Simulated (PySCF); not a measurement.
Gas-phase reaction: CH3SiH + SiH ⇌ Si + CH3SiH2

Energies from PySCF (xtb for GFN2), thermal terms from the rigid-rotor harmonic-oscillator model, ideal gas at 1 bar. † marks an energy on the PBE0/def2-TZVP geometry and frequencies; other levels use their own. MP2 and CCSD(T) freeze the core. 6-31G* has spherical d functions here. Open shells (unrestricted): SiH (multiplicity 2, electronic degeneracy 4), Si (multiplicity 3, electronic degeneracy 9), CH3SiH2 (multiplicity 2); the rest are closed-shell singlets. GFN2 has no spin-polarisation term. Spin-orbit splitting is ignored; it lowers the true energy and changes the entropy of SiH, Si. CH3SiH, CH3SiH2: computed as isolated molecules; such fragments, hydroxides, amides, oligomers or adducts are transient or little studied in the gas. MP2 isn't extrapolated to the basis-set limit; its ΔH°(298 K) is -20.8 kJ in def2-SVP and -11.4 kJ in def2-TZVPP. CCSD(T) isn't extrapolated to the basis-set limit; its ΔH°(298 K) is -0.6 kJ in def2-SVP and 9.7 kJ in def2-TZVPP. The harmonic model lacks anharmonicity and excited electronic states, which grow with temperature; levels with a mode under 35 cm⁻¹ are left out. Internal rotation in CH3SiH, CH3SiH2 is treated as a harmonic vibration of one conformer, which makes the entropy rough. Warning, large T1 diagnostic: SiH (CCSD(T)/def2-TZVPP†).

ΔH° and ΔS° at 298 K: CCSD(T)/def2-SVP† -1 kJ, -23 J/K; CCSD(T)/def2-TZVPP† 10 kJ, -23 J/K; GFN2-xTB 91 kJ, -17 J/K; HF/6-31G* -60 kJ, -20 J/K; HF/def2-TZVP† -60 kJ, -23 J/K; MP2/def2-SVP† -21 kJ, -23 J/K.

Q: With the heat capacities included, give log10 K (1 bar) at 500, 600, 800, 1000, 2000 K from CCSD(T)/def2-SVP†, CCSD(T)/def2-TZVPP†, GFN2-xTB, HF/6-31G*, HF/def2-TZVP†, MP2/def2-SVP†.

A: 
| T (K) | CCSD(T)/def2-SVP† | CCSD(T)/def2-TZVPP† | GFN2-xTB | HF/6-31G* | HF/def2-TZVP† | MP2/def2-SVP† |
|---|---|---|---|---|---|---|
| 500 | -1.1 | -2.2 | -10.4 | 5.2 | 5.0 | 1.0 |
| 600 | -1.2 | -2.0 | -8.8 | 4.1 | 4.0 | 0.6 |
| 800 | -1.2 | -1.8 | -6.8 | 2.8 | 2.7 | 0.2 |
| 1000 | -1.2 | -1.7 | -5.6 | 2.1 | 1.9 | -0.1 |
| 2000 | -1.1 | -1.3 | -3.1 | 0.6 | 0.5 | -0.5 |
